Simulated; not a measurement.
# BeAg2Se2 (built on the sites of a database entry of BaCu2Se2): the cell at rest

Task: relax BeAg2Se2 (built on the sites of a database entry of BaCu2Se2) tightly.

Program: an electronic-structure code. Level of theory: DFT PBEsol, scalar-relativistic, plane waves, PAW. Results are calculated unless marked as measured.

This is a report of a sequence of runs, with most program output left out.

The structure was built from a prototype and need not be the compound's stable phase.

**1. The structure**

Symmetry: I4/mmm, No. 139, tetragonal system. Conventional cell: a = 3.494 Å, b = 3.494 Å, c = 11.403 Å, α = 90.00°, β = 90.00°, γ = 90.00°. Nearest to Be lie 8 Se at 2.93 Å. Nearest to Ag lie 4 Se at 2.16 Å. Nearest to Se lie 4 Ag at 2.16 Å. Farther neighbours and most contacts between anions are not listed.

**2. A coarse first look**

A quick single point on a coarse mesh tells whether the cell has a gap and how far it is from rest, which sets the k mesh and smearing that follow.

Input file input.yaml:

```yaml
crystal:
  lattice:
    - [-1.74695, 1.74695, 5.70158]
    - [1.74695, -1.74695, 5.70158]
    - [1.74695, 1.74695, -5.70158]
  atoms:
    - { symbol: Be, position: [0.0, 0.0, 0.0] }
    - { symbol: Ag, position: [0.75, 0.25, 0.5] }
    - { symbol: Ag, position: [0.25, 0.75, 0.5] }
    - { symbol: Se, position: [0.3614, 0.3614, 0.0] }
    - { symbol: Se, position: [0.6386, 0.6386, 0.0] }
kpoints:
  mp_grid: { grid: [8, 8, 8] }
hamiltonian:
  xc: pbesol
scf:
  occupations: { method: gaussian, width: 0.1 }
output:
  forces: true
  stress: true
  eigenvalues: true
```

The run is started by

```sh
dft run input.yaml --threads 8 --pin off --max-ram 14336MiB --backend cpu --events-out ev --progress --plain --runs-dir out
```

Wall time 1.3 s (8 threads of Arm Neoverse V2, shared host); peak memory 0.53 GiB; 8.2 s of CPU time.

Numbers from this step:

```
pressure          : 118.0 GPa
volume per atom   : 13.92 Å³
gap on the k-mesh : 0 eV
```

The coarse mesh shows no gap and a pressure of 118.0 GPa.

**3. Coarse relaxation**

The start is far from rest, so a relaxation with loose tolerances brings it close first.

input.yaml, as its differences from that of step 2:

```diff
@@ -21 +21,6 @@
   eigenvalues: true
+relax:
+  adjacent_minimum: "off"
+  f_tol: 0.05
+  max_steps: 80
+  cell: { stress_tol: 0.5 }
```

The job ended after 15 s (8 threads; peak memory 0.63 GiB).

The steps of the relaxation:

```tsv
step	energy less that of the first step (eV)	largest force component (eV/Å)	pressure (GPa)	volume (Å³)
1	0.0000	16.9135	118.00	69.60
2	-8.6774	6.0691	42.95	78.85
3	-10.7395	2.7637	20.57	85.05
4	-11.5857	0.9960	8.15	90.50
5	-11.8420	0.3551	1.34	94.82
6	-11.8800	0.1272	-0.57	95.31
7	-11.8838	0.0179	-0.18	94.83
8*	-11.9578	0.0228	1.17	94.83
9	-11.9755	0.0119	0.55	95.39
10	-11.9775	0.0111	-0.10	96.07
11*	-11.9777	0.0112	-0.10	96.07
```

Relaxation steps marked * repeat the geometry before them on a plane-wave basis chosen anew for their cell, so energy and pressure can jump there.

Forces are held to the 16 operations that the run works with; a distortion that breaks them can't arise in this run.

```tsv
cell as run	before	after	change
a (Å)	6.214	7.509	+20.8 %
b (Å)	6.214	7.509	+20.8 %
c (Å)	6.214	7.509	+20.8 %
α (°)	147.34	151.52	+2.8 %
β (°)	147.34	151.52	+2.8 %
γ (°)	46.86	40.71	-13.1 %
volume (Å³/atom)	13.92	19.21	+38.0 %
```

The atoms that moved most (Å, as changes of fractional coordinates times the final cell):

```tsv
atom	dx	dy	dz	length
Se4	0.000	0.000	0.516	0.516
Se5	0.000	0.000	-0.516	0.516
```

Numbers from this step:

```yaml
pressure: -0.09945 GPa
volume_per_atom: 19.21 Å³
```

In this step the volume went from 13.92 to 19.21 Å³/atom.

**4. Relaxation**

Harmonic phonons are second derivatives at a point where the forces vanish, and they are wanted at zero stress, so atoms and cell are relaxed first.

Input file input.yaml:

```yaml
crystal:
  lattice:
    - [-1.8470450319, 1.8470450319, 7.0401112629]
    - [1.8470450319, -1.8470450319, 7.0401112629]
    - [1.8470450319, 1.8470450319, -7.0401112629]
  atoms:
    - { symbol: Be, position: [0.0, 0.0, 0.0] }
    - { symbol: Ag, position: [0.75, 0.25, 0.5] }
    - { symbol: Ag, position: [0.25, 0.75, 0.5] }
    - { symbol: Se, position: [0.3980231713, 0.3980231713, 0.0] }
    - { symbol: Se, position: [0.6019768287, 0.6019768287, 0.0] }
kpoints:
  mp_grid: { grid: [14, 14, 14] }
hamiltonian:
  xc: pbesol
scf:
  occupations: { method: gaussian, width: 0.1 }
output:
  forces: true
  stress: true
  eigenvalues: true
  write_density: true
  write_potential: true
  elf: true
  volumetric_format: npy
relax:
  adjacent_minimum: "off"
  f_tol: 0.005
  max_steps: 80
  cell: { stress_tol: 0.05 }
```

Wall time 29 s (8 threads); peak memory 1.1 GiB; 3.7 min of CPU time.

Relaxation path:

```tsv
step	energy less that of the first step (eV)	largest force component (eV/Å)	pressure (GPa)	volume (Å³)
1	0.0000	0.0348	-0.08	96.07
2	0.0002	0.0520	0.01	96.08
3	-0.0002	0.0014	0.00	96.02
4*	-0.0002	0.0014	0.00	96.02
```

Relaxation steps marked * repeat the geometry before them on a plane-wave basis chosen anew for their cell, so energy and pressure can jump there. Relaxation step 2 was tried and not accepted.

The run keeps the 16 symmetry operations that it works with, so distortions that break them were not tested.

```tsv
conventional cell, symmetrised	before	after	change
a (Å)	3.694	3.692	-0.1 %
b (Å)	3.694	3.692	-0.1 %
c (Å)	14.080	14.091	+0.1 %
volume (Å³/atom)	19.21	19.20	-0.1 %
```

Final coordinates:

```cif
data_structure
_symmetry_space_group_name_H-M 'P 1'
_symmetry_Int_Tables_number 1
_cell_length_a 7.5133
_cell_length_b 7.5133
_cell_length_c 7.5133
_cell_angle_alpha 151.556
_cell_angle_beta 151.556
_cell_angle_gamma 40.663
_cell_volume 96.02
loop_
_atom_site_label
_atom_site_type_symbol
_atom_site_fract_x
_atom_site_fract_y
_atom_site_fract_z
_atom_site_occupancy
Be1 Be 0.00000 0.00000 0.00000 1
Ag2 Ag 0.75000 0.25000 0.50000 1
Ag3 Ag 0.25000 0.75000 0.50000 1
Se4 Se 0.39781 0.39781 0.00000 1
Se5 Se 0.60219 0.60219 0.00000 1
```

This step gave:

```yaml
pressure: 0.001944 GPa
volume_per_atom: 19.20 Å³
```

Electrostatic potential energy in the ab plane of the cell as run, not the conventional one, at fractional z = 1.000, with atoms of Be and Se within 0.2 Å of it. With pseudopotentials it is smooth inside the atoms' cores, unlike the true potential.

Ten even steps from '0' (-12 eV) to '9' (15 eV), each cell a mean:
```
001799999877899999850
000589999988889999985
621478998888889999998
876678987678899999999
998888985224789999999
999989985111268999999
999989997224315899999
999877898514531689889
899853468832553278888
889840115873244148887
788850331377312127887
878872255238852126898
888886146515887557899
998998514531699888999
999999851231489999999
999999986200379988899
999999998754578887789
899999998888889986447
589999988889999986101
058999998788999997200
005899998878899998600
```
Columns run along a (7.5 Å; values clipped at the 3rd and 97th percentile), rows up along b (7.5 Å). Atoms in or near the plane, at fractional coordinates: Be at (0.00, 0.00), Se at (0.40, 0.40), Se at (0.60, 0.60).

ELF in the ab plane of the cell as run, not the conventional one, at fractional z = 1.000, with atoms of Be and Se within 0.2 Å of it. It is the smooth field of the valence electrons, not physical close to the nuclei.

Ten even steps from '_' (0.01) to '@' (0.80), each cell a mean:
```
____--++--::....::::::..::....____..--==..
::__::++++====----::::::::......____..--==
++==--++**++******++--::::......______..--
--++**++++++**%%%%%%##++--::......______..
..--++++====++%%@@@@@@%%**--::......______
..--++**++----**@@@@@@%%%%##==::........__
..::++####++----##@@%%++**%%##==::........
..::++%%@@%%**----##@@++::++%%##--::......
..::==##@@@@@@##----##%%--::**%%**--::::..
::::--**@@@@@@@@##--==####++++%%%%++::::..
..::::==%%@@####%%##--==##@@%%@@@@##--::::
::..::::++%%##--==%%##----##@@@@@@%%++::::
......::--##%%++::==%%##----##@@@@%%**--..
........::==####++--##@@##----**%%%%**--..
..........::==##%%####@@@@**----++****==..
____........::==**%%@@@@@@%%++--==++++==::
..______......::--++##@@@@@@##++==++**++--
--..______......::::==**##%%##**++++++++++
==--..____......::::::--==++++++++**==::--
..==--..____........::::::::::----++==____
__..==--..__......::..::..........--++::__
```
Columns run along a (7.5 Å), rows up along b (7.5 Å). Atoms in or near the plane, at fractional coordinates: Be at (0.00, 0.00), Se at (0.40, 0.40), Se at (0.60, 0.60).

Valence density in the ab plane of the cell as run, not the conventional one, at fractional z = 1.000, with atoms of Be and Se within 0.2 Å of it. It is the smooth field of the valence electrons, not physical close to the nuclei.

Ten steps, logarithmic in the rise over the least value, from '0' (0 e/Å³) to '9' (35 e/Å³), each cell a mean:
```
000000000011100000000
000000000001100000000
000000000000000000000
000000011111000000000
000000011222100000000
000000001244210000000
000000001257631000000
000111100148973100000
000112210125996210011
100123331112587421011
110113664211245421001
111012688521112221000
000001379841001111000
000000147863100011000
000000013663210000000
000000001233210000000
000000000112110000000
000000000011110000000
000000000100000000000
000000000110000000000
000000000111000000000
```
Columns run along a (7.5 Å), rows up along b (7.5 Å). Atoms in or near the plane, at fractional coordinates: Be at (0.00, 0.00), Se at (0.40, 0.40), Se at (0.60, 0.60).

In this step the volume went from 19.21 to 19.20 Å³/atom.

**5. Relaxing to small forces for the phonons**

Phonons need a cell at rest on their own settings, so the relaxation is repeated with tight tolerances on forces and stress, using the mesh and the filling of the phonon run that follows.

Input file input.yaml:

```yaml
crystal:
  lattice:
    - [-1.8459023866, 1.8459023866, 7.0452542746]
    - [1.8459023866, -1.8459023866, 7.0452542746]
    - [1.8459023866, 1.8459023866, -7.0452542746]
  atoms:
    - { symbol: Be, position: [0.0, 0.0, 0.0] }
    - { symbol: Ag, position: [0.75, 0.25, 0.5] }
    - { symbol: Ag, position: [0.25, 0.75, 0.5] }
    - { symbol: Se, position: [0.3978126033, 0.3978126033, 0.0] }
    - { symbol: Se, position: [0.6021873967, 0.6021873967, 0.0] }
kpoints:
  mp_grid: { grid: [16, 16, 16] }
hamiltonian:
  xc: pbesol
scf:
  occupations: { method: methfessel_paxton, width: 0.2 }
output:
  forces: true
  stress: true
  eigenvalues: true
relax:
  adjacent_minimum: "off"
  f_tol: 0.001
  max_steps: 60
  cell: { stress_tol: 0.01 }
```

Elapsed: 31 s, on 8 threads; peak memory 1.3 GiB.

Little changed from the start: no atom moved by 0.005 Å and no cell edge by 0.1 %.

This step gave:

```yaml
pressure: 0.001819 GPa
```

The largest force component left is 0.65 meV/Å and the pressure is 0.002 GPa, within the tolerances set. The cell now holds 19.20 Å³/atom.

**6. Results**

* space group after relaxation (within 0.01 Å): I4/mmm
* lattice constant a: 3.692 Å
* lattice constant b: 3.692 Å
* lattice constant c: 14.090 Å
* volume per atom: 19.2 Å³

In words: The largest force component left is 0.65 meV/Å and the pressure is 0.002 GPa, within the tolerances set. The cell now holds 19.20 Å³/atom. The relaxation keeps the symmetry of its start, so it says nothing on stability against lower symmetry. The starting cell was built on a prototype and not taken from a measurement, so the phase need not exist.

[Logs are printed without paths, hosts, clocks, repeated set-up lines and the standing remarks that a program may print on its own settings, such as how far it seeks lower states.]

[Hosts, paths, dates, database ids (printed as entryN), source tags and the programs' standing remarks are cut or masked in the printed files.]
